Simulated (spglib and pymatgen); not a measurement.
This cell was written in a non-standard basis with a shifted origin.

```yaml
crystal:
  lattice:
    - [-3.27900, -1.08448, 13.00560]
    - [4.74067, -2.05029, -5.33373]
    - [6.28521, 2.59642, -10.91484]
  atoms:
    - { symbol: Pt, position: [0.40280, 0.11619, 0.76402] }
    - { symbol: Pt, position: [0.90280, 0.11619, 0.93068] }
    - { symbol: Pt, position: [0.40280, 0.11619, 0.09735] }
    - { symbol: Sn, position: [0.40280, 0.85559, 0.69128] }
    - { symbol: Sn, position: [0.40280, 0.63739, 0.17008] }
    - { symbol: Sn, position: [0.40280, 0.85559, 0.43068] }
    - { symbol: Tm, position: [0.90280, 0.52077, 0.93068] }
    - { symbol: Tm, position: [0.90280, 0.30703, 0.33526] }
    - { symbol: Tm, position: [0.90280, 0.52077, 0.52610] }
```

What is the symmetry of this crystal? Give space group, standard cell and sites.

Hexagonal, point group -6m2, Pearson symbol hP9; the primitive cell holds 9 atoms. Sites, in one of the equivalent choices of origin:

Space group P-62m (No. 189); a = 7.425 Å, b = 7.425 Å, c = 3.962 Å, α = 90.00°, β = 90.00°, γ = 120.00°

| atom | site | symmetry | x | y | z |
|---|---|---|---|---|---|
| Tm | 3f | m2m | 0.0000 | 0.4046 | 0.0000 |
| Sn | 3g | m2m | 0.2606 | 0.2606 | 0.5000 |
| Pt | 2d | -6.. | 0.3333 | 0.6667 | 0.5000 |
| Pt | 1a | -62m | 0.0000 | 0.0000 | 0.0000 |

Coordinates from mp-1080806 of the Materials Project (computed, not measured). Worked out with spglib and pymatgen to 0.01 Å.
